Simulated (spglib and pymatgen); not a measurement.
Space group P2₁ (No. 4); a = 6.030 Å, b = 5.700 Å, c = 8.198 Å, α = 90.00°, β = 102.60°, γ = 90.00°

```
atom  site  symmetry       x       y       z
----  ----  --------  ------  ------  ------
Y       2a         1  0.3452  0.8017  0.3138
Zr      2a         1  0.8122  0.2922  0.2254
F       2a         1  0.4580  0.1067  0.4769
F       2a         1  0.0727  0.0691  0.2302
F       2a         1  0.0488  0.5483  0.2409
F       2a         1  0.4559  0.0082  0.7887
F       2a         1  0.2439  0.8020  0.0247
F       2a         1  0.1341  0.7964  0.5233
F       2a         1  0.3799  0.4989  0.7834
```

Task: Treat the ions as point charges Y +3, Zr +4, F -1: what are the Madelung potentials and the lattice sum per formula unit?

Result: Ewald energy -158.99 eV per YZrF7 (-15340 kJ/mol). Potentials: Y (2a) -28.55 V, Zr (2a) -36.27 V, F (2a at 0.458, 0.107, 0.477) 11.15 V, F (2a at 0.073, 0.069, 0.230) 12.78 V, F (2a at 0.049, 0.548, 0.241) 12.74 V, F (2a at 0.456, 0.008, 0.789) 12.76 V, F (2a at 0.244, 0.802, 0.025) 12.28 V, F (2a at 0.134, 0.796, 0.523) 12.72 V, F (2a at 0.380, 0.499, 0.783) 12.80 V (zero of potential: the cell average). This is the point-charge term alone, without repulsion, polarisation or covalency.

Structure: Materials Project mp-1207624, relaxed with DFT. By spglib and pymatgen, symprec 0.01 Å.
